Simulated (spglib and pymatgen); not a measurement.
**YbAl3: one structure**

YbAl3 is modelled in the cubic space group Pm-3m (No. 221), the Cu3Au type structure, Pearson symbol cP4. Conventional cell: a = b = c = 4.2921 Å, α = β = γ = 90.00°. Yb on 1a sees 12 Al at 3.035 Å and 6 Yb at 4.292 Å. Al on 3c is coordinated by 8 Al at 3.035 Å and 4 Yb at 3.035 Å (cuboctahedral). (Neighbours: up to the widest gap in distance over summed covalent radii, below 1.35, at either atom.)

Q: Which lines does a powder of this crystal give with Cu Kα radiation (λ = 1.54184 Å)?

A: Simulated powder pattern, Cu Kα, λ = 1.54184 Å (kinematic, ideal powder, no thermal factors, no anomalous dispersion; the 30 strongest lines at most, above 1 %, up to 2θ = 90°):

```csv
2θ (°),d (Å),I/Imax (%),hkl
20.69,4.292,96,(100)
29.43,3.035,85,(110)
36.25,2.478,100,(111)
42.11,2.146,50,(200)
47.36,1.919,48,(210)
52.20,1.752,36,(211)
61.06,1.517,33,(220)
65.21,1.431,23,(221)+(300)
69.22,1.357,16,(310)
73.13,1.294,39,(311)
76.95,1.239,11,(222)
80.72,1.190,10,(320)
84.45,1.147,19,(321)
```

Structure: Materials Project mp-1259, relaxed with DFT. Worked out with spglib and pymatgen to 0.01 Å.
